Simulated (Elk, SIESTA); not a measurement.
A SIESTA input for a self-consistent single point of Lu3In (Pm-3m, 4 atoms in the cell) (DFT, GGA PBEsol, numerical atomic orbitals DZP, PseudoDojo PBEsol standard norm-conserving potentials (rewritten from UPF to PSML)):

```
# files in the folder: Lu.psml In.psml (PseudoDojo PBEsol standard)
SystemName  Lu3In
SystemLabel Lu3In

NumberOfAtoms                4
NumberOfSpecies              2
%block ChemicalSpeciesLabel
  1 71 Lu
  2 49 In
%endblock ChemicalSpeciesLabel
LatticeConstant              1.0 Ang
%block LatticeVectors
     4.622876000    0.000000000    0.000000000
     0.000000000    4.622876000    0.000000000
     0.000000000    0.000000000    4.622876000
%endblock LatticeVectors
AtomicCoordinatesFormat      Ang
%block AtomicCoordinatesAndAtomicSpecies
     0.000000000    2.311438000    2.311438000  1
     2.311438000    0.000000000    2.311438000  1
     2.311438000    2.311438000    0.000000000  1
     0.000000000    0.000000000    0.000000000  2
%endblock AtomicCoordinatesAndAtomicSpecies

XC.functional                GGA
XC.authors                   PBEsol
PAO.BasisSize                DZP
PAO.EnergyShift              0.005 Ry
MeshCutoff                   400 Ry
%block kgrid.MonkhorstPack
    7   0   0  0.0
    0   7   0  0.0
    0   0   7  0.0
%endblock kgrid.MonkhorstPack
OccupationFunction           FD
ElectronicTemperature        0.1 eV

MaxSCFIterations             150
SCF.Mixer.Method             Broyden
SCF.Mixer.Weight             0.2
SCF.Mixer.History            8
SCF.DM.Tolerance             1.0E-04
Diag.ParallelOverK           true
WriteForces                  true
Charge.Mulliken              end
```

Question: Give the Elk input for the same structure, mesh, smearing and functional.

Answer: This is the input that was run; spellings and numerical settings could be chosen otherwise.

```
tasks
  0

xctype
  22

swidth
  0.00367493

maxscl
  100

scale
  8.735969548

avec
    1.0000000000    0.0000000000    0.0000000000
    0.0000000000    1.0000000000    0.0000000000
    0.0000000000    0.0000000000    1.0000000000

atoms
  2
  'Lu.in'
  3
  0.0000000000  0.5000000000  0.5000000000    0.0 0.0 0.0
  0.5000000000  0.0000000000  0.5000000000    0.0 0.0 0.0
  0.5000000000  0.5000000000  0.0000000000    0.0 0.0 0.0
  'In.in'
  1
  0.0000000000  0.0000000000  0.0000000000    0.0 0.0 0.0

ngridk
  7 7 7
```

Basis settings and potentials, where a program has them, do not carry over. This input uses DFT, PBEsol, all-electron FP-LAPW, Elk's shipped species files, default APW+lo basis.

The starting cell comes from a database of computed structures (which also holds hypothetical and non-ambient phases and stackings), without a prior relaxation at this level. For this run, on top of that: lattice scaled by 0.98.
